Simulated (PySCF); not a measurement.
Gas-phase reaction: 2 GaH3 + C3H8 + C3H4 (propyne) ⇌ 2 Ga(CH3)3

Method: PySCF energies plus ideal-gas RRHO corrections (1 bar). † marks an energy on the PBE0/def2-TZVP geometry and frequencies; other levels use their own. CCSD(T) freezes the core. 6-31G* has spherical d functions here. All species are closed-shell singlets. Ga: all electrons, no relativistic terms. Methyl groups turn as free rotors in Ga(CH3)3. GaH3: computed as isolated molecules; such fragments, hydroxides, amides, oligomers or adducts are transient or little studied in the gas. CCSD(T) isn't extrapolated to the basis-set limit. The harmonic model lacks anharmonicity and excited electronic states, which grow with temperature; levels with a mode under 35 cm⁻¹ are left out. Internal rotation in C3H8 is treated as a harmonic vibration of one conformer, which makes the entropy rough.

ΔH° and ΔS° at 298 K: CCSD(T)/def2-SVP† -343 kJ, -239 J/K; HF/6-31G* -304 kJ, -242 J/K; HF/def2-TZVP† -301 kJ, -239 J/K.

Question: With the heat capacities included, give log10 K (1 bar) at 500, 600, 1200, 1400, 2500 K from CCSD(T)/def2-SVP†, HF/6-31G*, HF/def2-TZVP†.

Answer: 
| T (K) | CCSD(T)/def2-SVP† | HF/6-31G* | HF/def2-TZVP† |
|---|---|---|---|
| 500 | 23.4 | 19.1 | 19.0 |
| 600 | 17.4 | 13.9 | 13.8 |
| 1200 | 2.5 | 0.7 | 0.7 |
| 1400 | 0.4 | -1.2 | -1.2 |
| 2500 | -5.2 | -6.3 | -6.1 |
